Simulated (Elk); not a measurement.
Worked example: self-consistent single point of Hf (P-3m1, 2 atoms in the cell) in Elk.

Method of the run: PBE, all-electron FP-LAPW, Elk's shipped species files, default APW+lo basis run with Elk.

```yaml
crystal:
  lattice:
    - [1.60298, -2.77643, 0.00000]
    - [1.60298, 2.77643, 0.00000]
    - [0.00000, 0.00000, 5.07525]
  atoms:
    - { symbol: Hf, position: [0.33333, 0.66667, 0.25985] }
    - { symbol: Hf, position: [0.66667, 0.33333, 0.75000] }
```

Reference input (self-consistent single point, DFT, PBE, all-electron FP-LAPW, Elk's shipped species files, default APW+lo basis): xctype = 20; swidth = 0.00367493 Ha; ngridk = 7 7 4; rmtscf = 0.99; maxscl = 100. This run's input differs from it in these lines:

```diff
@@ -31,3 +31,3 @@
 ngridk
-  7 7 4
+  14 14 8
```

Log, with long lists cut:

```
│ Self-consistent loop started │
│ Loop number : 1 │
 total energy                :     -30189.6509633
│ Loop number : 2 │
 total energy                :     -30190.1252419
RMS change in Kohn-Sham potential (target) :   0.1740813946     (  0.1000000000E-05)
Absolute change in total energy (target)   :   0.4742785925     (  0.1000000000E-03)
│ Loop number : 3 │
 total energy                :     -30190.7493407
RMS change in Kohn-Sham potential (target) :   0.1651482334     (  0.1000000000E-05)
Absolute change in total energy (target)   :   0.7426684249     (  0.1000000000E-03)
│ Loop number : 4 │
   [... lines left out ...]
Absolute change in total energy (target)   :   0.3939308444E-03 (  0.1000000000E-03)
│ Loop number : 15 │
 total energy                :     -30195.8878549
RMS change in Kohn-Sham potential (target) :   0.5950948528E-07 (  0.1000000000E-05)
Absolute change in total energy (target)   :   0.2068782196E-03 (  0.1000000000E-03)
│ Loop number : 16 │
 total energy                :     -30195.8878568
RMS change in Kohn-Sham potential (target) :   0.3074686827E-07 (  0.1000000000E-05)
Absolute change in total energy (target)   :   0.5362011143E-04 (  0.1000000000E-03)
Convergence targets achieved

│ Loop number : 17 │

Energies :
 Fermi                       :     0.320231362670
 total energy                :     -30195.8878640

Density of states at Fermi energy :    43.03370007
 (states/Hartree/unit cell)

Estimated indirect band gap :   0.4492521430E-03
 from k-point    129 to k-point    103
Estimated direct band gap   :   0.9341066975E-02
 at k-point    139

Charges :
 core                        :    92.00000000
 valence                     :    52.00000000
 interstitial                :    3.324283119
 muffin-tins (core leakage)
  species :    1 (Hf)
   atom    1                 :    70.33785844     (  0.4097578170E-06)
   atom    2                 :    70.33785844     (  0.4097578170E-06)
 total in muffin-tins        :    140.6757169
 total calculated charge     :    143.9922165
 total charge                :    144.0000000
 error                       :   0.7783487153E-02

│ Self-consistent loop stopped │
```

The run converged in 17 iterations. The count includes the last loop, which Elk runs after its targets are met. Against the reference run the free energy goes down by 1.9 meV/atom.

The starting cell has typed, rounded lattice constants, without a prior relaxation at this level. Its lattice was rescaled by up to half a per cent. One atom was moved a little off its site on purpose. Spin-orbit coupling is off. Values depend on the basis (sphere radii, cutoffs, local orbitals), which need not be converged. The log's line on a gap gives a spacing of levels on this mesh, which the program prints for metals too.

Cost on one core of a shared machine: roughly 40 s.
